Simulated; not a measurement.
Space group Im-3m (No. 229); a = 3.053 Å, b = 3.053 Å, c = 3.053 Å, α = 90.00°, β = 90.00°, γ = 90.00°

| atom | site | symmetry | x | y | z |
|---|---|---|---|---|---|
| Ru | 2a | m-3m | 0.0000 | 0.0000 | 0.0000 |

### Question
List all atoms of the conventional cell.

### Answer
2 atoms, in fractional coordinates:

| atom | x | y | z |
|---|---|---|---|
| Ru | 0.0000 | 0.0000 | 0.0000 |
| Ru | 0.5000 | 0.5000 | 0.5000 |

Relaxed structure: PBE, not spin-polarised, no dispersion term. The cell is a decorated prototype, which may or may not be a known phase. (spglib and pymatgen; tolerance 0.01 Å.)
